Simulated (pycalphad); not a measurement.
Source of the numbers: pycalphad with the COST 507 light-alloy database (1999); pressure 1 atm. The database dates from 1999; later assessments differ in places, in temperatures and in the compounds included. Kinetics are ignored, which matters at the lower temperatures.

Molar enthalpy of Mn-23.7Al (at.%) in equilibrium (SER reference):

```tsv
T (°C)	H (kJ/mol)	phases
1927	77.93	liquid
1827	73.51	liquid
1727	69.10	liquid
1627	64.68	liquid
1527	60.27	liquid
1427	55.85	liquid
1377	53.65	liquid
1327	51.44	liquid
1277	32.79	bcc
1227	30.65	bcc
1127	26.44	bcc
1027	22.35	bcc
927	12.44	β-Mn
827	8.76	β-Mn
727	5.17	β-Mn
627	1.65	β-Mn
527	-1.75	β-Mn
427	-5.01	β-Mn
327	-8.14	β-Mn
227	-11.14	β-Mn
```

Cooling from 1327 °C to 1277 °C, across the freezing range, releases 18.6 kJ/mol, or 386 J/g. The slope is 44 J/(mol K) in the liquid and 43 J/(mol K) just below the solidus, where it includes any heat of precipitation. Liquidus 1305 °C, solidus 1302 °C. Changes were sought between steps of 50 K, so a narrower field can be missed.
